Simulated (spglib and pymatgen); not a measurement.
Space group P-1 (No. 2); a = 7.6534 Å, b = 9.4085 Å, c = 10.9142 Å, α = 72.95°, β = 70.92°, γ = 85.63°

| atom | site | symmetry | x | y | z |
|---|---|---|---|---|---|
| Rb | 2i | 1 | 0.2258 | 0.5285 | 0.3397 |
| Rb | 2i | 1 | 0.4974 | 0.2102 | 0.0827 |
| Rb | 2i | 1 | 0.1095 | 0.1821 | 0.9092 |
| Rb | 2i | 1 | 0.5433 | 0.1877 | 0.5434 |
| In | 2i | 1 | 0.8757 | 0.4091 | 0.1697 |
| In | 2i | 1 | 0.0314 | 0.0003 | 0.3401 |
| S | 2i | 1 | 0.2585 | 0.8926 | 0.1833 |
| S | 2i | 1 | 0.2104 | 0.4781 | 0.0442 |
| S | 2i | 1 | 0.8048 | 0.1358 | 0.2299 |
| S | 2i | 1 | 0.1711 | 0.1566 | 0.4358 |
| S | 2i | 1 | 0.2718 | 0.4785 | 0.6529 |

Question: How many optical modes are there at Γ, of which symmetry, and which show in IR and Raman spectra?

Answer: Point group -1, 22 atoms in the primitive cell, 66 modes. Γ = 33Ag + 33Au. Acoustic: 3Au. IR active: 30Au. Raman active: 33Ag. Silent: none. (Labels as in phonopy's character tables, standard setting.)

The structure is the DFT-relaxed one (GGA, GGA+U or r2SCAN) of Materials Project entry mp-27670. By spglib and pymatgen, symprec 0.01 Å.
